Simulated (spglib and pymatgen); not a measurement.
Zr₆CoSn₂ in P-62m

Space group P-62m (No. 189); a = b = 7.9798 Å, c = 3.4957 Å, α = β = 90.00°, γ = 120.00°

```tsv
atom	site	symmetry	x	y	z
Zr	3g	m2m	0.7604	0.7604	0.5000
Zr	3f	m2m	0.0000	0.6030	0.0000
Co	1a	-62m	0.0000	0.0000	0.0000
Sn	2d	-6..	0.3333	0.6667	0.5000
```

How many optical modes are there at Γ, of which symmetry, and which show in IR and Raman spectra?

Point group -6m2, 9 atoms in the primitive cell, 27 modes. Γ = 2A1' + 2A2' + 7E' + A1'' + 4A2'' + 2E''. Acoustic: E' + A2''. IR active: 6E' + 3A2''. Raman active: 2A1' + 6E' + 2E''. Silent: 2A2' + A1''. (Labels as in phonopy's character tables, standard setting.)

Can this crystal be polar, piezoelectric or chiral, and how many independent tensor components has it?


- Point group: -6m2
- Centre of inversion: no
- Chiral (Sohncke) group: no
- Spontaneous polarisation: forbidden
- Dielectric tensor: 2 independent; non-zero ε11, ε22, ε33
- Piezoelectric tensor: 1 independent; non-zero d11, d12, d26
- Elastic tensor: 5 independent; non-zero C11, C12, C13, C22, C23, C33, C44, C55, C66

(Cartesian frame: a along x, b in the xy plane; Voigt indices.)

The structure is the DFT-relaxed one (GGA, GGA+U or r2SCAN) of Materials Project entry mp-1206072. By spglib and pymatgen, symprec 0.01 Å.
